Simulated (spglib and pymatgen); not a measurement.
An unreduced description of a crystal follows.

```xyz
12
Lattice="-2.5663 3.9067 3.9176 -4.4670 1.0848 -4.0080 -3.2585 -4.6325 -2.2622" Properties=species:S:1:pos:R:3 pbc="T T T"
C     -2.8612    -0.1626    -0.5966
C     -5.7736    -0.5255     0.2311
C     -4.1444     1.7907     1.3622
C     -8.0072     0.0168    -1.7729
Ti    -8.4855    -0.6022    -3.7275
Ti    -6.3079    -1.2227    -1.6822
Ti    -1.1291    -1.3583    -0.6432
Ti    -4.5934     1.0330    -0.5500
Ti    -6.9352     1.6017    -2.6512
Ti    -7.1401    -2.6503    -5.7812
Ti    -4.9625    -3.2707    -3.7360
Ti    -3.2543    -0.8422    -2.5500
```

Q: Determine the space group and list the independent atoms.

A: Cubic, point group m-3m, Pearson symbol cF48; the primitive cell holds 12 atoms. Sites, in one of the equivalent choices of origin:

Space group Fd-3m, origin choice 1 (No. 227); a = 8.625 Å, b = 8.625 Å, c = 8.625 Å, α = 90.00°, β = 90.00°, γ = 90.00°

```csv
atom,site,symmetry,x,y,z
Ti,32e,.3m,0.3811,0.3811,0.3811
C,16d,.-3m,0.6250,0.6250,0.6250
```

Coordinates from mp-10721 of the Materials Project (computed, not measured). Worked out with spglib and pymatgen to 0.01 Å.
